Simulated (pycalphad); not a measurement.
CALPHAD calculation (pycalphad, COST 507 light-alloy database (1999)), 1 atm. The data set is of 1999 and partly superseded. Diffusion is slow at the low end, where real alloys seldom reach equilibrium.

**Cu-41.5Al (at.%): equilibrium cooling sequence**

| T (K) | phases above | phases below |
|---|---|---|
| 1211.6 | liquid | bcc + liquid |
| 1124.1 | bcc + liquid | ALCU_EPSILON + bcc |
| 1109.3 | ALCU_EPSILON + bcc | ALCU_EPSILON + GAMMA_D83 |
| 959.7 | ALCU_EPSILON + GAMMA_D83 | ALCU_DELTA + ALCU_EPSILON |
| 855.8 | ALCU_DELTA + ALCU_EPSILON | ALCU_DELTA + ALCU_ZETA |

Changes were sought between steps of 50 K, so a narrower field can be missed.

Database names, with the compositions (at.%) that they take in these runs: ALCU_EPSILON: Cu 56-58 Al 42-44; GAMMA_D83: Cu 63 Al 36; ALCU_DELTA: Cu 60 Al 40; ALCU_ZETA: Cu 55 Al 45.
